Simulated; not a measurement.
## NaNbSe3 (built on the sites of a database entry of NaNbO3): following an unstable mode

Which phase does NaNbSe3 (built on the sites of a database entry of NaNbO3) fall into along its unstable mode, and how much energy does it gain?

Calculated with an electronic-structure code; DFT PBEsol, scalar-relativistic, plane waves, PAW.

This is a report of a sequence of runs, with most program output left out.

The structure was built from a prototype and need not be the compound's stable phase.

**1. Starting point**

The structure is cubic, space group Pm-3m (No. 221). Conventional cell: a = 5.032 Å, b = 5.032 Å, c = 5.032 Å, α = 90.00°, β = 90.00°, γ = 90.00°. Nearest to Na lie 12 Se at 3.56 Å. Nearest to Nb lie 6 Se at 2.52 Å. Nearest to Se lie 2 Nb at 2.52 Å and 4 Na at 3.56 Å. Farther neighbours and most contacts between anions are not listed.

**2. The dispersion**

The cell comes from relaxations at this level that are not shown. Stability and thermal properties need the whole zone. Linear response on a 2×2×2 q mesh gives force constants as far as a supercell of that size would.

input.yaml

```yaml
crystal:
  lattice:
    - [5.0315559458, 0.0, 0.0]
    - [0.0, 5.0315559458, 0.0]
    - [0.0, 0.0, 5.0315559458]
  atoms:
    - { symbol: Na, position: [0.0, 0.0, 0.0] }
    - { symbol: Nb, position: [0.5, 0.5, 0.5] }
    - { symbol: Se, position: [0.5, 0.5, 0.0] }
    - { symbol: Se, position: [0.0, 0.5, 0.5] }
    - { symbol: Se, position: [0.5, 0.0, 0.5] }
kpoints:
  mp_grid: { grid: [8, 8, 8] }
hamiltonian:
  xc: pbesol
scf:
  occupations: { method: methfessel_paxton, width: 0.2 }
output:
  eigenvalues: true
phonons:
  method: dfpt
  qmesh: [2, 2, 2]
  temperatures: { t_max: 1000, t_step: 50 }
  qpath:
    path:
      - [[0.0, 0.0, 0.0], [0.0, 0.5, 0.0], [0.5, 0.5, 0.0], [0.0, 0.0, 0.0], [0.5, 0.5, 0.5], [0.0, 0.5, 0.0]]
      - [[0.5, 0.5, 0.5], [0.5, 0.5, 0.0]]
    npoints: 10
```

The run is started by

```bash
$ dft run input.yaml --threads 8 --pin off --max-ram 14336MiB --backend cpu --events-out ev --progress --plain --runs-dir out
```

Elapsed: 6.2 min, on 8 threads of Arm Neoverse N1, shared host; peak memory 2 GiB; 47 min of CPU time.

Numbers from this step:

| Item | Value |
| --- | --- |
| volume per atom | 25.48 Å³ |
| gap on the k-mesh | 0 eV |
| sum-rule residual before enforcement | 4.18e-5 eV/Å² |
| lowest frequency on the path | -140.7 cm⁻¹ |
| point group | m-3m |
| highest frequency on the path or at a solved wavevector | 288.2 cm⁻¹ |
| highest optical mode at the zone centre (no LO-TO term) | 232.8 cm⁻¹ |
| lowest optical zone-centre mode | -41.73 cm⁻¹ |
| lowest mode on the q mesh (acoustic modes at Γ apart) | -140.7 cm⁻¹ |

Frequencies (cm⁻¹) solved at each irreducible wavevector; negative means imaginary. Frequencies by wavevector, by row:

```tsv
q in reciprocal lattice units	star	mode 1	mode 2	mode 3	mode 4	mode 13	mode 14	mode 15
0 0 0	1	-41.7	-41.7	-41.7	0	232.8	232.8	232.8
0 0 -0.5	3	-36.9	-36.9	-31.2	-31.2	229.3	229.3	247.4
0 -0.5 -0.5	3	-58.5	-53.2	-35.9	-35.9	185.6	226.1	268.3
-0.5 -0.5 -0.5	1	-140.7	-140.7	-58.4	-58.4	183.2	183.2	286.1
```

Interpolated from a 2×2×2 q mesh. Phonon branches along the path, in cm⁻¹:

```tsv
point	branch 1	branch 2	branch 3	branch 4	branch 12	branch 13	branch 14	branch 15
Γ	-42	-42	-42	0	56	233	233	233
halfway	-40	-40	-32	-12	133	231	231	240
X	-37	-37	-31	-31	185	229	229	247
halfway	-43	-38	-36	-35	174	185	228	267
M	-58	-53	-36	-36	186	186	226	268
halfway	-39	-38	-36	-26	135	200	230	260
Γ	-42	-42	-42	0	56	233	233	233
halfway	-40	-38	-38	-25	136	191	191	279
R	-141	-141	-58	-58	183	183	183	286
halfway	-43	-39	-37	-34	156	182	185	285
X	-37	-37	-31	-31	185	229	229	247
jump to R	-141	-141	-58	-58	183	183	183	286
halfway	-94	-58	-34	-34	162	184	184	287
M	-58	-53	-36	-36	186	186	226	268
```

Symmetry leaves 4 wavevectors to solve. The lowest mode among them, the acoustic zeros apart, lies at q = (-0.5, -0.5, -0.5) and is imaginary, 140.7i cm⁻¹, so the energy falls along it.

**3. The mode frozen in, largest atomic shift 0 Å**

The mode followed lies at q = (0, -0.5, -0.5) with frequency 58.5i cm⁻¹, one of the unstable modes though not the softest. At small amplitude the distorted cell has space group no. 127 by a symmetry search on the positions. The undistorted cell that holds it gives the zero of energy on the same k mesh.

System of this step: NaNbSe3 (built on the sites of a database entry of NaNbO3). The structure is cubic, space group Pm-3m (No. 221). Conventional cell: a = 5.032 Å, b = 5.032 Å, c = 5.032 Å, α = 90.00°, β = 90.00°, γ = 90.00°. Na has 12 Se at 3.56 Å nearest. Nearest to Nb lie 6 Se at 2.52 Å. Se has 2 Nb at 2.52 Å and 4 Na at 3.56 Å nearest. Se has 2 Nb at 2.52 Å and 4 Na at 3.56 Å nearest. Farther neighbours and most contacts between anions are not listed.

input.yaml

```yaml
crystal:
  lattice:
    - [-5.0315559458, 0.0, 0.0]
    - [0.0, -5.0315559458, -5.0315559458]
    - [0.0, -5.0315559458, 5.0315559458]
  atoms:
    - { symbol: Na, position: [0.0, 0.5, 0.5] }
    - { symbol: Na, position: [0.0, 0.0, 0.0] }
    - { symbol: Nb, position: [0.5, 0.0, 0.5] }
    - { symbol: Nb, position: [0.5, 0.5, 0.0] }
    - { symbol: Se, position: [0.5, 0.25, 0.25] }
    - { symbol: Se, position: [0.5, 0.75, 0.75] }
    - { symbol: Se, position: [0.0, 0.0, 0.5] }
    - { symbol: Se, position: [0.0, 0.5, 0.0] }
    - { symbol: Se, position: [0.5, 0.25, 0.75] }
    - { symbol: Se, position: [0.5, 0.75, 0.25] }
kpoints:
  mp_grid: { grid: [8, 6, 6] }
hamiltonian:
  xc: pbesol
scf:
  occupations: { method: methfessel_paxton, width: 0.2 }
output:
  forces: true
  stress: true
  eigenvalues: true
```

Elapsed: 13 s, on 8 threads; peak memory 1.6 GiB; 1.7 min of CPU time.

This step gave:

| Quantity | Value |
| --- | --- |
| pressure | -0.07479 GPa |
| energy from the undistorted cell | 0 meV/atom |

The run ends at a pressure of -0.07 GPa.

**4. The mode frozen in, largest atomic shift 0.6 Å**

The atoms are moved along the unstable eigenvector, the largest shift by 0.6 Å, with the cell fixed.

input.yaml, the sections that differ from step 3:

```yaml
crystal:
  lattice:
    - [-5.0315559458, 0.0, 0.0]
    - [0.0, -5.0315559458, -5.0315559458]
    - [0.0, -5.0315559458, 5.0315559458]
  atoms:
    - { symbol: Na, position: [0.0, 0.5, 0.5] }
    - { symbol: Na, position: [0.0, 0.0, 0.0] }
    - { symbol: Nb, position: [0.5, 0.0, 0.5] }
    - { symbol: Nb, position: [0.5, 0.5, 0.0] }
    - { symbol: Se, position: [0.5, 0.3096237035, 0.3096237035] }
    - { symbol: Se, position: [0.5, 0.6903762965, 0.6903762965] }
    - { symbol: Se, position: [0.0, 0.0, 0.5] }
    - { symbol: Se, position: [0.0, 0.5, 0.0] }
    - { symbol: Se, position: [0.5, 0.1903762965, 0.8096237035] }
    - { symbol: Se, position: [0.5, 0.8096237035, 0.1903762965] }
# kpoints, hamiltonian, scf, output: as in step 3
```

Run time: 13 s. Hardware: 8 threads; peak memory 1.6 GiB; 1.7 min of CPU time.

This step gave:

```
pressure                         : -2.873 GPa
energy from the undistorted cell : -55.30 meV/atom
```

The energy, extrapolated to zero smearing, is -55.30 meV/atom against the undistorted cell.

The run ends at a pressure of -2.87 GPa, with forces up to 0.20 eV/Å.

**5. Energy along the mode, all amplitudes (two of the runs are shown above)**

An imaginary frequency means negative curvature, so the energy should fall and then rise again as anharmonic terms take over.

Numbers from this step:

- depth at the lowest point sampled: 55.30 meV/atom
- largest atomic shift at that point: 0.6 Å

Energy from the parent against largest atomic shift:

```tsv
largest atomic shift (Å)	energy from the parent (meV/atom)
0.000	0
0.040	-0.291
0.080	-1.17
0.140	-3.63
0.220	-9.37
0.320	-21.2
0.450	-38.8
0.600	-55.3
```

Displacement at unit largest shift by atom:

```tsv
atom	x (Å)	y (Å)	z (Å)	size
Na1	0.00	0.00	0.00	0.00
Na2	0.00	0.00	0.00	0.00
Nb3	0.00	0.00	0.00	0.00
Nb4	0.00	0.00	0.00	0.00
Se5	0.00	-1.00	0.00	1.00
Se6	0.00	1.00	0.00	1.00
Se7	0.00	0.00	0.00	0.00
Se8	0.00	0.00	0.00	0.00
Se9	0.00	0.00	1.00	1.00
Se10	0.00	0.00	-1.00	1.00
```

The lowest of the steps tried is the last one, at 0.6 Å, 55.3 meV/atom below the parent; the bottom of the well need not coincide with a step.

**6. Relaxing from the distorted cell**

Starting from the lowest point found, all atoms and the cell are let go, so that strain and other modes of the same symmetry can join in.

input.yaml, as its differences from that of step 4:

```diff
@@ -26 +26,6 @@
   eigenvalues: true
+relax:
+  adjacent_minimum: "off"
+  f_tol: 0.002
+  max_steps: 120
+  cell: { stress_tol: 0.03 }
```

Elapsed: 2.1 min, on 8 threads; peak memory 1.6 GiB; 16 min of CPU time.

Step by step:

```tsv
step	energy less that of the first step (eV)	largest force component (eV/Å)	pressure (GPa)	volume (Å³)
1	0.0000	0.2007	-2.87	254.76
2	-0.3450	0.3804	0.63	236.68
3	-0.5580	0.0559	-0.22	232.28
4	-0.5576	0.1831	0.40	227.59
5	-0.5750	0.0157	0.07	230.17
6	-0.5755	0.0036	-0.05	230.29
7	-0.5755	0.0004	0.00	230.15
8*	-0.5737	0.0005	0.00	230.15
```

Relaxation steps marked * repeat the geometry before them on a plane-wave basis chosen anew for their cell, so energy and pressure can jump there. Relaxation step 4 was tried and not accepted.

The run keeps the 16 symmetry operations that it works with, so distortions that break them were not tested.

```tsv
cell as run	before	after	change
a (Å)	5.032	5.134	+2.0 %
b (Å)	7.116	6.695	-5.9 %
c (Å)	7.116	6.695	-5.9 %
volume (Å³/atom)	25.48	23.02	-9.7 %
```

The atoms that moved most (Å, as changes of fractional coordinates times the final cell):

```tsv
atom	dx	dy	dz	length
Se6	0.000	0.344	0.000	0.344
Se10	0.000	0.000	-0.344	0.344
Se9	0.000	0.000	0.344	0.344
Se5	0.000	-0.344	0.000	0.344
```

The relaxed structure:

```cif
data_structure
_symmetry_space_group_name_H-M 'P 1'
_symmetry_Int_Tables_number 1
_cell_length_a 5.1340
_cell_length_b 6.6954
_cell_length_c 6.6954
_cell_angle_alpha 90.000
_cell_angle_beta 90.000
_cell_angle_gamma 90.000
_cell_volume 230.15
loop_
_atom_site_label
_atom_site_type_symbol
_atom_site_fract_x
_atom_site_fract_y
_atom_site_fract_z
_atom_site_occupancy
Na1 Na 0.00000 0.50000 0.50000 1
Na2 Na 0.00000 0.00000 0.00000 1
Nb3 Nb 0.50000 0.00000 0.50000 1
Nb4 Nb 0.50000 0.50000 0.00000 1
Se5 Se 0.50000 0.34599 0.34599 1
Se6 Se 0.50000 0.65401 0.65401 1
Se7 Se 0.00000 0.00000 0.50000 1
Se8 Se 0.00000 0.50000 0.00000 1
Se9 Se 0.50000 0.15401 0.84599 1
Se10 Se 0.50000 0.84599 0.15401 1
```

This step gave:

| Item | Value |
| --- | --- |
| pressure | 0.004096 GPa |
| volume per atom | 23.02 Å³ |

The distorted start has space group P4/mbm; the relaxation ends in P4/mbm.

**7. The phases reached**

The phases reached along the modes that were followed are set side by side.

Energies are those of the first relaxation, on the mesh of the frozen mode; space group, volume and gap are those of the last relaxation. Phases, by row:

```tsv
mode frozen in	space group	energy from parent (meV/atom)	volume (Å³/atom)	gap on mesh (eV)	lowest zone-centre optical mode (cm⁻¹)	largest shift (Å)
parent	Pm-3m	0	25.48	0	–	–
q = (-0.5, -0.5, -0.5), 141i cm⁻¹	I4/mmm	-0.85	25.49	0	–	0.049
q = (-0.5, -0.5, -0.5), 141i cm⁻¹	I4/mcm	-0.88	25.49	0	–	0.044
q = (-0.5, -0.5, -0.5), 141i cm⁻¹	I4/mcm	-0.88	25.49	0	–	0.044
q = (0, -0.5, -0.5), 59i cm⁻¹	P4/mbm	-112.9	23.02	0	–	0.909
```

**8. Outcome**

```
unstable mode of the parent                                                      : q = (0, -0.5, -0.5), 58i cm⁻¹
depth at the lowest point sampled                                                : 55.3 meV/atom
largest atomic shift at that point                                               : 0.6 Å
space group reached (within 0.01 Å)                                              : P4/mbm
energy gained over the parent (first relaxation, on the mesh of the frozen mode) : 113 meV/atom
volume per atom, phase reached                                                   : 23.0 Å³
```

**Reading.** Along this mode the structure falls into P4/mbm, 113 meV/atom below the parent. At the parent's cell the well is 55.30 meV/atom deep on the steps tried, with its lowest point at a shift of 0.6 Å. That is the last step tried, so the steps alone don't bracket the bottom of the well. Relaxing atoms and cell changes the gain by +57.55 meV/atom against the lowest step (energies at zero smearing). The modes of the phase reached were not computed on this path. Of the 4 patterns followed to their end from this parent, this one reaches the lowest energy. Each path keeps the symmetry of its pattern, so a lower phase may lie along a pattern not tried. With no gap, or one that is small against the smearing, the frequencies hang on the k mesh and the smearing, most of all near Kohn anomalies. A phonon run warned that its eigensolver left some bands unconverged in a pass. The starting cell was built on a prototype and not taken from a measurement, so the phase need not exist.

[Logs are printed without paths, hosts, clocks, repeated set-up lines and the standing remarks that a program may print on its own settings, such as how far it seeks lower states.]

[Hosts, paths, dates, database ids (printed as entryN), source tags and the programs' standing remarks are cut or masked in the printed files.]
